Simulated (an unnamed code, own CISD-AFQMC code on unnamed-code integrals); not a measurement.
C2H2, SMILES `C#C` (excited triplet) (charge 0, multiplicity 3). This triplet is an excited state, 3.91 eV above the relaxed singlet at the level composite: frozen-core CCSD(T) with HF/cc-pVQZ and the correlation energy extrapolated as X^-3 from cc-pVTZ and cc-pVQZ, plus phaseless AFQMC minus CCSD(T) in cc-pVTZ // B3LYP-D3(BJ)/def2-TZVP (unnamed code), with a statistical error of ±0.01 eV.

Cartesian coordinates (Å):
```xyz
4

C      0.5596     0.4612    -0.0705
C     -0.7319     0.1817     0.0096
H      1.3976    -0.0377     0.4220
H     -1.2254    -0.6052     0.5847
```
Charge 0, spin multiplicity 3.

Frozen-core energies in cc-pVDZ from the unnamed code at a geometry from B3LYP-D3(BJ)/def2-TZVP; the HF reference has <S^2> = 2.01 and the T1 diagnostic is 0.015.

```
level                                                                             energy (Ha)  difference from CCSDTQ (mHa)
--------------------------------------------------------------------------------  -----------  ----------------------------
HF                                                                                  -76.72961                        250.16
MP2                                                                                 -76.93690                         42.88
CCSD                                                                                -76.96879                         10.99
CCSD(T)                                                                             -76.97749                          2.29
CCSDT                                                                               -76.97917                          0.61
CCSDT(Q)                                                                            -76.97981                         -0.03
phaseless AFQMC, CISD trial (own CISD-AFQMC code on the unnamed code integrals; ±0.40 mHa)    -76.97868                          1.10
CCSDTQ                                                                              -76.97978                          0.00
```
